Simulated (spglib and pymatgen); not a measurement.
```cif
data_Cr16Si20Ti8
_chemical_formula_sum 'Ti8 Cr16 Si20'
_space_group_name_H-M_alt 'Ibam'
_space_group_IT_number 72
_space_group_name_Hall '-I 2 2c'
_cell_length_a 7.38218
_cell_length_b 15.68636
_cell_length_c 4.75516
_cell_angle_alpha 90.000
_cell_angle_beta 90.000
_cell_angle_gamma 90.000
loop_
_space_group_symop_operation_xyz
  'x, y, z'
  '-x, -y, -z'
  '-x, -y, z'
  'x, y, -z'
  'x, -y, -z+1/2'
  '-x, y, z+1/2'
  '-x, y, -z+1/2'
  'x, -y, z+1/2'
  'x+1/2, y+1/2, z+1/2'
  '-x+1/2, -y+1/2, -z+1/2'
  '-x+1/2, -y+1/2, z+1/2'
  'x+1/2, y+1/2, -z+1/2'
  'x+1/2, -y+1/2, -z'
  '-x+1/2, y+1/2, z'
  '-x+1/2, y+1/2, -z'
  'x+1/2, -y+1/2, z'
loop_
_atom_site_label
_atom_site_type_symbol
_atom_site_symmetry_multiplicity
_atom_site_Wyckoff_symbol
_atom_site_fract_x
_atom_site_fract_y
_atom_site_fract_z
_atom_site_occupancy
Ti1 Ti 8 j 0.38451 0.35817 0.00000 1
Cr1 Cr 8 g 0.00000 0.30794 0.25000 1
Cr2 Cr 8 j 0.25135 0.06396 0.00000 1
Si1 Si 8 j 0.20795 0.21261 0.00000 1
Si2 Si 4 a 0.00000 0.00000 0.25000 1
Si3 Si 8 j 0.08143 0.43582 0.00000 1
```

Q: Do the factor-group analysis of the Γ-point phonons.

A: Point group mmm, 22 atoms in the primitive cell, 66 modes. Γ = 9Ag + 11B1g + 6B2g + 7B3g + 5Au + 7B1u + 10B2u + 11B3u. Acoustic: B1u + B2u + B3u. IR active: 6B1u + 9B2u + 10B3u. Raman active: 9Ag + 11B1g + 6B2g + 7B3g. Silent: 5Au. (Labels as in phonopy's character tables, standard setting.)

The structure is the DFT-relaxed one (GGA, GGA+U or r2SCAN) of Materials Project entry mp-1208248. (spglib and pymatgen; tolerance 0.01 Å.)
